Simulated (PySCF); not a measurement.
Gas-phase reaction: NH + 2 F2 → NF3 + HF

Method: PySCF energies (xtb for GFN2) plus ideal-gas RRHO corrections (1 bar). 'Table' is the NASA 1993 thermochemical table (part measured, part estimated). After a fit of one offset per element over all species, the range-separated, M06-2X, PBE0/def2-QZVP and CCSD(T)/def2-TZVPP enthalpies, where run, lie to one side of the table for NF3 (-20 kJ/mol): a fault of the table's entry, another state or a shared error of the levels is possible; this was not checked at source. † marks an energy on the PBE0/def2-TZVP geometry and frequencies; other levels use their own. 6-31G* has spherical d functions here. Open shells (unrestricted): NH (multiplicity 3); the rest are closed-shell singlets. GFN2 has no spin-polarisation term. B3LYP is the form with VWN-RPA correlation. The table's entry may be an old estimate for NH (not checked at source).

```tsv
level	ΔH°(298 K), kJ
table	-761.3
B3LYP/6-31G*	?
B3LYP/def2-TZVP†	?
GFN2-xTB	-866.7
HF/6-31G*	-588.2
PBE/def2-SVP	?
PBE/def2-TZVP†	-783.8
LDA/def2-TZVP†	-909.7
ωB97M-V/def2-TZVP†	?
```

Q: Complete the blanks.

A: 
- B3LYP/6-31G*, ΔH°(298 K), kJ: -712.2
- B3LYP/def2-TZVP†, ΔH°(298 K), kJ: -750.0
- PBE/def2-SVP, ΔH°(298 K), kJ: -776.8
- ωB97M-V/def2-TZVP†, ΔH°(298 K), kJ: -775.4
